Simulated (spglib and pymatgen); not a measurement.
BaZnCl4: a form to analyse

Space group Pnna (No. 52); a = 7.274 Å, b = 9.976 Å, c = 9.629 Å, α = 90.00°, β = 90.00°, γ = 90.00°

```tsv
atom	site	symmetry	x	y	z
Ba	4d	2..	0.8187	0.2500	0.2500
Zn	4c	..2	0.2500	0.0000	0.1752
Cl	8e	1	0.0038	0.0366	0.6908
Cl	8e	1	0.1653	0.1836	0.0518
```

Treat the ions as point charges Ba +2, Zn +2, Cl -1: what are the Madelung potentials and the lattice sum per formula unit?

Ewald energy -49.80 eV per BaZnCl4 (-4805 kJ/mol). Potentials: Ba (4d) -14.15 V, Zn (4c) -17.27 V, Cl (8e at 0.004, 0.037, 0.691) 8.80 V, Cl (8e at 0.165, 0.184, 0.052) 9.59 V (zero of potential: the cell average). This is the point-charge term alone, without repulsion, polarisation or covalency.

The structure is the DFT-relaxed one (GGA, GGA+U or r2SCAN) of Materials Project entry mp-23373. By spglib and pymatgen, symprec 0.01 Å.
